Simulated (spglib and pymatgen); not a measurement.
# Na$_{2}$Al$_{2}$B$_{2}$O$_{7}$ structure problem

Space group P-31c (No. 163); a = b = 4.8726 Å, c = 15.5945 Å, α = β = 90.00°, γ = 120.00°

```tsv
atom	site	symmetry	x	y	z
Na	2a	3.2	0.0000	0.0000	0.2500
Na	2b	-3..	0.0000	0.0000	0.0000
Al	4f	3..	0.6667	0.3333	0.1388
B	4f	3..	0.3333	0.6667	0.1041
O	12i	1	0.0393	0.3944	0.1041
O	2d	3.2	0.6667	0.3333	0.2500
```

Primitive lattice vectors (Å):
```
 4.8726   0.0000   0.0000
-2.4363   4.2198   0.0000
 0.0000   0.0000  15.5945
```

Problem. Compute the reciprocal basis b1, b2, b3 (a_i·b_j = 2π δ_ij).

Solution. rows in 1/Å:
```
1.2895  0.7445  0.0000
0.0000  1.4890  0.0000
0.0000  0.0000  0.4029
```

Zone volume 0.7736 Å⁻³.

Problem. Reduce the Γ-centred 12×12×4 Monkhorst–Pack mesh by symmetry and time reversal: how many points are left?

Solution. 69 of 576.

The structure is the DFT-relaxed one (GGA, GGA+U or r2SCAN) of Materials Project entry mp-554041. Analysis: spglib and pymatgen, 0.01 Å.
